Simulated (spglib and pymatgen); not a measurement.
Data:

```
CELL_PARAMETERS angstrom
      3.71435     0.00000     0.00000
      0.00000     3.71435     0.00000
      0.00000     0.00000     9.77992
ATOMIC_POSITIONS crystal
  Y  0.50000 0.00000 0.23113
  Y  0.00000 0.50000 0.76887
  Cu 0.00000 0.00000 0.50000
  Cu 0.50000 0.50000 0.50000
  P  0.50000 0.00000 0.65215
  P  0.00000 0.50000 0.34785
  P  0.00000 0.00000 0.00000
  P  0.50000 0.50000 0.00000
```

Q: What is the symmetry of this crystal? Give space group, standard cell and sites.

A: Tetragonal, point group 4/mmm, Pearson symbol tP8; the primitive cell holds 8 atoms. Sites, in one of the equivalent choices of origin:

Space group P4/nmm, origin choice 1 (No. 129); a = b = 3.714 Å, c = 9.780 Å, α = β = γ = 90.00°

```
atom  site  symmetry       x       y       z
----  ----  --------  ------  ------  ------
Y       2c       4mm  0.5000  0.0000  0.2311
Cu      2b      -4m2  0.5000  0.5000  0.5000
P       2c       4mm  0.0000  0.5000  0.3478
P       2a      -4m2  0.0000  0.0000  0.0000
```

Structure: Materials Project mp-30208, relaxed with DFT. Analysis: spglib and pymatgen, 0.01 Å.
